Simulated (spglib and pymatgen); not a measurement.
**La$_{2}$MoO$_{6}$ structure problem**

Space group I4₁/acd, origin choice 1 (No. 142); a = b = 5.834 Å, c = 32.393 Å, α = β = γ = 90.00°

| atom | site | symmetry | x | y | z |
|---|---|---|---|---|---|
| La | 16d | 2.. | 0.0000 | 0.0000 | 0.1631 |
| Mo | 8a | -4.. | 0.0000 | 0.0000 | 0.0000 |
| O | 16e | .2. | 0.2500 | 0.2563 | 0.1250 |
| O | 32g | 1 | 0.1700 | 0.1681 | 0.0357 |

Treat the ions as point charges La +3, Mo +6, O -2: what are the Madelung potentials and the lattice sum per formula unit?

Ewald energy -408.17 eV per La2MoO6 (-39382 kJ/mol). Potentials: La (16d) -31.63 V, Mo (8a) -56.78 V, O (16e) 16.38 V, O (32g) 27.54 V (zero of potential: the cell average). This is the point-charge term alone, without repulsion, polarisation or covalency.

Coordinates from mp-19300 of the Materials Project (computed, not measured). (spglib and pymatgen; tolerance 0.01 Å.)
